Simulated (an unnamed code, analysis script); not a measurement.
# CaMn2As2: non-collinear orders, part 3 of 3

Do the moments of CaMn2As2 prefer to cant? Several patterns are started on spinors.

unnamed code; PBEsol, PAW set soft_1 (files made for PBE).

So far, largest spin moment in the atom's sphere (μB): step 2 (starting state) 2.47; step 4 (start: ferro) 2.48; step 5 (start: 90 degrees in a plane) 3.13; step 7 (start: collinear ++--) 3.13.

### Step 8. Start: tetrahedral

Level of this step: unnamed-code DFT on spinors from a typed pattern of moment directions; PBEsol, PAW set soft_1; PAW set soft_1 (unnamed code).

input.yaml

```yaml
crystal:
  lattice:
    - [4.0003377127, 0.0, 0.0]
    - [-2.0001688564, 3.4643940829, 0.0]
    - [0.0, 0.0, 13.99107]
  atoms:
    - { symbol: Ca, position: [0.0, 0.0, 0.0] }
    - { symbol: Ca, position: [0.0, 0.0, 0.5] }
    - { symbol: Mn, position: [0.33333333, 0.66666667, 0.3079345], spin: 2.48, spin_axis: [0.57735, 0.57735, 0.57735] }
    - { symbol: Mn, position: [0.33333333, 0.66666667, 0.8079345], spin: 2.48, spin_axis: [0.57735, -0.57735, -0.57735] }
    - { symbol: Mn, position: [0.66666667, 0.33333333, 0.1920655], spin: 2.48, spin_axis: [-0.57735, 0.57735, -0.57735] }
    - { symbol: Mn, position: [0.66666667, 0.33333333, 0.6920655], spin: 2.48, spin_axis: [-0.57735, -0.57735, 0.57735] }
    - { symbol: As, position: [0.66666667, 0.33333333, 0.3645495] }
    - { symbol: As, position: [0.66666667, 0.33333333, 0.8645495] }
    - { symbol: As, position: [0.33333333, 0.66666667, 0.1354505] }
    - { symbol: As, position: [0.33333333, 0.66666667, 0.6354505] }
kpoints:
  mp_grid: { grid: [11, 11, 3] }
hamiltonian:
  xc: pbesol
  pseudopotentials: { kind: paw, paw: { folder: soft_1 }, xc_functional: pbe }
scf:
  occupations: { method: fermi_dirac, width: 0.05 }
  max_iter: 120
  convergence: { dr2_threshold: 1.0e-08 }
  lower_state_search: "off"
basis:
  ecutwfc: 420.0
magnetization:
  noncollinear: true
```

Run with:

```bash
$ dft run input.yaml --threads 2 --pin off --max-ram 5632MiB --backend cpu --events-out ev --progress --plain --runs-dir out
```

Numbers of over 12 decimals in the logs are rounded to 6 here.

Output:

```text
[...]
Crystal: 10 atoms, lattice volume = 193.899 Å³
Basis set: ecut = 420 eV, 3815 PW (Γ)
Bands: 168, of which v1, the nominal top of the filled ones, is band 140 counted from 1 (139 counted from 0)
Symmetry: 24 space group operations
[...]
k-points: 42 of 363
[...]
Starting moments: Σ|m| = 9.92 μB on 4 of 10 sites
[...]
site 7: m = (-0.0115, -0.0000, +0.0000) μB, |m| = 0.0115 μB  (R = 1.00 Å)
  site 8: m = (+0.0115, +0.0000, +0.0000) μB, |m| = 0.0115 μB  (R = 1.00 Å)
  site 9: m = (+0.0115, -0.0000, -0.0000) μB, |m| = 0.0115 μB  (R = 1.00 Å)
Free energy (F): -38319.706609 eV
[...]
Internal energy: -38319.657286 eV  (E = F + TS)
E sigma→0 (E₀):  -38319.681947 eV
Entropy (-TS):   -0.049323 eV (-4.932 meV/atom)
Fermi energy:    11.094705 eV
[...]
[key lines of the parts left out:]
SCF converged after 52 iterations
Magnetization: |M| = 0.0000 μB,  M = (+0.0000, -0.0000, +0.0000) μB
```

Run time: 15 min. Hardware: 2 threads of Arm Neoverse V2, shared host; peak memory 2.4 GiB.

It ends antiferromagnetic; the largest site carries 3.13 μB.

### Step 9. Start: collinear +-+-

input.yaml, the sections that differ from step 8:

```yaml
crystal:
  lattice:
    - [4.0003377127, 0.0, 0.0]
    - [-2.0001688564, 3.4643940829, 0.0]
    - [0.0, 0.0, 13.99107]
  atoms:
    - { symbol: Ca, position: [0.0, 0.0, 0.0] }
    - { symbol: Ca, position: [0.0, 0.0, 0.5] }
    - { symbol: Mn, position: [0.33333333, 0.66666667, 0.3079345], spin: 2.48, spin_axis: [0.0, 0.0, 1.0] }
    - { symbol: Mn, position: [0.33333333, 0.66666667, 0.8079345], spin: 2.48, spin_axis: [0.0, 0.0, -1.0] }
    - { symbol: Mn, position: [0.66666667, 0.33333333, 0.1920655], spin: 2.48, spin_axis: [0.0, 0.0, 1.0] }
    - { symbol: Mn, position: [0.66666667, 0.33333333, 0.6920655], spin: 2.48, spin_axis: [0.0, 0.0, -1.0] }
    - { symbol: As, position: [0.66666667, 0.33333333, 0.3645495] }
    - { symbol: As, position: [0.66666667, 0.33333333, 0.8645495] }
    - { symbol: As, position: [0.33333333, 0.66666667, 0.1354505] }
    - { symbol: As, position: [0.33333333, 0.66666667, 0.6354505] }
# kpoints, hamiltonian, scf, basis, magnetization: as in step 8
```

Output:

```text
[...]
Crystal: 10 atoms, lattice volume = 193.899 Å³
Basis set: ecut = 420 eV, 3815 PW (Γ)
Bands: 168, of which v1, the nominal top of the filled ones, is band 140 counted from 1 (139 counted from 0)
Symmetry: 24 space group operations + 24 with time reversal
[...]
k-points: 42 of 363
[...]
Starting moments: Σ|m| = 9.92 μB on 4 of 10 sites
[...]
site 7: m = (+0.0000, +0.0000, +0.0837) μB, |m| = 0.0837 μB  (R = 1.00 Å)
  site 8: m = (+0.0000, +0.0000, -0.0837) μB, |m| = 0.0837 μB  (R = 1.00 Å)
  site 9: m = (+0.0000, +0.0000, +0.0837) μB, |m| = 0.0837 μB  (R = 1.00 Å)
Free energy (F): -38319.081150 eV
[...]
Internal energy: -38319.027964 eV  (E = F + TS)
E sigma→0 (E₀):  -38319.054557 eV
Entropy (-TS):   -0.053186 eV (-5.319 meV/atom)
Fermi energy:    10.827955 eV
[...]
[key lines of the parts left out:]
SCF converged after 17 iterations
Magnetization: |M| = 0.0000 μB,  M = (+0.0000, +0.0000, -0.0000) μB
```

It took 4.4 min on 2 threads; peak memory 2.4 GiB; 8.8 min of CPU time.

It ends antiferromagnetic; the largest site carries 2.55 μB.

Between step 5 and this run (other starting moments and pattern collinear +-+-) the value for the largest spin moment in the atom's sphere moves from 3.13 μB to 2.55 μB (-19 %).

### Step 10. Other settings

A test of how the program answers to a changed input.

input.yaml: that of step 9 with these lines changed.

```diff
@@ -23,3 +23,3 @@
   occupations: { method: fermi_dirac, width: 0.05 }
-  max_iter: 120
+  max_iter: 50
   convergence: { dr2_threshold: 1.0e-08 }
@@ -30 +30,2 @@
   noncollinear: true
+  spin_locking: { lambda: 2.0 }
```

Run with:

```bash
$ dft run input.yaml --threads 4 --pin off --max-ram 11264MiB --backend cpu --events-out ev --progress --plain --runs-dir out
```

Output:

```text
Error: inconsistent input (magnetization.spin_locking): present but nothing to lock — set lock_magnetization (soft|hard), lock_spins: true, or lock_directions: true
```

The job ended after 0.02 s (4 threads; peak memory 0.032 GiB).

The run ended with an error.

The program's message: “Error: inconsistent input (magnetization.spin_locking): present but nothing to lock — set lock_magnetization (soft|hard), lock_spins: true, or lock_directions: true”

The change that led to it: magnetization = {"spin_locking": {"lambda": 2.0}}.

### Step 11. The textures side by side

The last two columns average e·e over the pairs of the two nearest shells of magnetic atoms: 1 is parallel, −1 opposed.

The states reached:

| start | final state | energy (meV/magnetic atom) | net moment (μB/cell) | mean moment (μB) | least moment (μB) | typed angles to the first (deg) | final angles to the first (deg) | triple product of the first three | mean cosine, nearest magnetic neighbours | second shell |
| --- | --- | --- | --- | --- | --- | --- | --- | --- | --- | --- |
| ferro | ferromagnetic | 190.1 | 10.32 | 2.482 | 2.482 | 0 0 0 | 0 0 0 | 0 | 1 | 1 |
| 90 degrees in a plane | antiferromagnetic | 0 | 0 | 3.13 | 3.13 | 90 180 90 | 0 180 180 | 0 | -1 | 1 |
| collinear ++-- | antiferromagnetic | 0 | 0 | 3.13 | 3.13 | 0 180 180 | 0 180 180 | 0 | -1 | 1 |
| tetrahedral | antiferromagnetic | 0 | 0 | 3.13 | 3.13 | 109 109 109 | 0 180 180 | 0 | -1 | 1 |
| collinear +-+- | antiferromagnetic | 156.4 | 0 | 2.546 | 2.546 | 180 0 180 | 180 0 180 | 0 | 1 | 1 |

### Step 12. Outcome

- lowest state found: antiferromagnetic
- mean cosine between nearest magnetic neighbours there: -1.0
- net moment of the lowest state: 0 μB a cell
- mean moment in the lowest state: 3.13 μB

In words: The lowest state found is antiferromagnetic, reached from the start «90 degrees in a plane», 156 meV a magnetic atom under the next one (antiferromagnetic). 3 of the 5 converged starts end within 0.1 meV of the lowest. 2 starts left the typed angles, so their energies belong to the state reached. No result came from «random 2». Without spin–orbit coupling only the angles between moments count. Only the listed patterns were tried. The 6 spinor runs took 87 min of wall time, added up. Energies are free energies at a smearing of 0.05 eV, and with partly filled levels differences shift, at times strongly, as the smearing goes to zero. In doubt: the program's search for lower states was switched off, so a lower magnetic state than those reached may exist.

[Logs and program files are shortened in this print: banners, set-up blocks, solver, clock and traceback lines can be left out without a mark of their own.]

[Logs are printed without paths, hosts, clocks, repeated set-up lines and the standing remarks that a program may print on its own settings, such as how far it seeks lower states.]

[Hosts, paths, dates, database ids (printed as entryN), source tags and the programs' standing remarks are cut or masked in the printed files.]
